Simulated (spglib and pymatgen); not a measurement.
```cif
data_Ca4In2O12Os2
_chemical_formula_sum 'Ca4 In2 Os2 O12'
_space_group_name_H-M_alt 'P21/c'
_space_group_IT_number 14
_space_group_name_Hall '-P 2ybc'
_cell_length_a 5.54343
_cell_length_b 5.75755
_cell_length_c 9.64876
_cell_angle_alpha 90.000
_cell_angle_beta 124.494
_cell_angle_gamma 90.000
loop_
_atom_site_label
_atom_site_type_symbol
_atom_site_symmetry_multiplicity
_atom_site_Wyckoff_symbol
_atom_site_fract_x
_atom_site_fract_y
_atom_site_fract_z
_atom_site_occupancy
Ca1 Ca 4 e 0.23183 0.05843 0.24877 1
In1 In 2 b 0.50000 0.50000 0.50000 1
Os1 Os 2 c 0.00000 0.00000 0.50000 1
O1 O 4 e 0.76703 0.31025 0.05706 1
O2 O 4 e 0.12298 0.28787 0.44088 1
O3 O 4 e 0.34686 0.45974 0.23653 1
```

**Question.** How many optical modes are there at Γ, of which symmetry, and which show in IR and Raman spectra?

**Answer.** Point group 2/m, 20 atoms in the primitive cell, 60 modes. Γ = 12Ag + 12Bg + 18Au + 18Bu. Acoustic: Au + 2Bu. IR active: 17Au + 16Bu. Raman active: 12Ag + 12Bg. Silent: none. (Labels as in phonopy's character tables, standard setting.)

**Question.** State what symmetry allows for the dielectric, piezoelectric and elastic tensors.

**Answer.** 
```
Property                                                                                                     Value
------------------------  ----------------------------------------------------------------------------------------
Point group                                                                                                    2/m
Centre of inversion                                                                                            yes
Chiral (Sohncke) group                                                                                          no
Spontaneous polarisation                                                                                 forbidden
Dielectric tensor                                                       4 independent; non-zero ε11, ε22, ε33, ε13
Piezoelectric tensor                                                                                      all zero
Elastic tensor            13 independent; non-zero C11, C12, C13, C15, C22, C23, C25, C33, C35, C44, C46, C55, C66
```

(Cartesian frame: b along y, a along x; Voigt indices.)

Structure: Materials Project mp-1188515, relaxed with DFT. By spglib and pymatgen, symprec 0.01 Å.
